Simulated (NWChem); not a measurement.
|  | SMILES | formula | geometry optimised at |
|---|---|---|---|
| A | C1(=O)OC(O1)[SiH3] | C2H4O3Si | PBE0/def2-SVP |
| B | OC[SiH](F)F | CH4F2OSi | PBE0/def2-SVP |
| C | [SiH3][O][Be][S]C | CH6BeOSSi | PBE0/def2-SVP |
| D | O=C[C@H](F)[SiH3] | C2H5FOSi | PBE0/def2-SVP |

Q: Rank by dipole moment, lowest first, as NWChem gives it at PBE/6-311G**. Flexible species stand in one conformer each, which need not be the lowest.

A: D (1.21 D), C (1.65 D), B (2.91 D), A (3.76 D)
